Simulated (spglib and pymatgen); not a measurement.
Simulated powder pattern, Cu Kα1, λ = 1.54056 Å (kinematic, ideal powder, no thermal factors, no anomalous dispersion; the 14 strongest lines at most, above 1 %, up to 2θ = 90°):

| 2θ (°) | I/Imax (%) |
|---|---|
| 21.98 | 59 |
| 31.27 | 100 |
| 38.55 | 19 |
| 44.82 | 19 |
| 50.45 | 27 |
| 55.66 | 39 |
| 65.24 | 12 |
| 69.75 | 13 |
| 74.13 | 16 |
| 78.42 | 7.5 |
| 82.64 | 4.1 |
| 86.82 | 6.0 |

Question: Pick the candidate that matches the pattern.
(A) EuI2, Pbca (No. 61), a = 7.8972 Å, b = 15.2362 Å, c = 8.2281 Å, α = β = γ = 90.00°
(B) MgB4, Pnma (No. 62), a = 5.4695 Å, b = 4.3781 Å, c = 7.4130 Å, α = β = γ = 90.00°
(C) EuMg, Pm-3m (No. 221), a = b = c = 4.0413 Å, α = β = γ = 90.00°
(D) Ba2Mg17, R-3m, hexagonal axes (No. 166), a = b = 10.6140 Å, c = 15.4743 Å, α = β = 90.00°, γ = 120.00°

Answer: C, EuMg, Pm-3m (No. 221), a = b = c = 4.0413 Å, α = β = γ = 90.00°

Other candidates: MgB4, DFT-relaxed, Materials Project mp-365; Ba2Mg17, DFT-relaxed, Materials Project mp-1813; EuI2, DFT-relaxed, Materials Project mp-570799.

Coordinates from mp-21253 of the Materials Project (computed, not measured). By spglib and pymatgen, symprec 0.01 Å.
